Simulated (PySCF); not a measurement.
Gas-phase reaction: 3 WF₄NH + 2 NF₃ → 3 WF₆ + N₂ + 3 NH

Energies from PySCF, thermal terms from the rigid-rotor harmonic-oscillator model, ideal gas at 1 bar. † marks an energy on the PBE0/def2-TZVP geometry and frequencies; other levels use their own. MP2 freezes the core. Open shells (unrestricted): NH (multiplicity 3); the rest are closed-shell singlets. W: scalar-relativistic def2 core potential, no spin-orbit coupling. WF₄NH: computed as isolated molecules; such fragments, hydroxides, amides, oligomers or adducts are transient or little studied in the gas. MP2 isn't extrapolated to the basis-set limit; its ΔH°(298 K) is -490.2 kJ in def2-SVP and -412.4 kJ in def2-TZVPP. The harmonic model lacks anharmonicity and excited electronic states, which grow with temperature; levels with a mode under 35 cm⁻¹ are left out. Soft modes under 120 cm⁻¹ make the harmonic entropy rough for WF₄NH.

```csv
level,"ΔE electronic, kJ","ΔH°(298 K), kJ","ΔS°(298 K), J/K","ΔG°(2000 K), kJ"
HF/def2-TZVP†,-1063,-1096,232,-1579
MP2/def2-SVP†,-457,-490,232,-973
MP2/def2-TZVPP†,-379,-412,232,-895
PBE/def2-TZVP†,-304,-337,232,-819
PBE0/def2-QZVP†,-410,-443,232,-926
PBE0/def2-SVP†,-376,-408,232,-891
PBE0/def2-TZVP,-394,-427,232,-910
LDA/def2-TZVP†,-87,-120,232,-602
ωB97X-V/def2-TZVP†,-421,-454,232,-936
```
ΔH° is lowest at HF/def2-TZVP† and highest at LDA/def2-TZVP†. No reference value is set beside these.
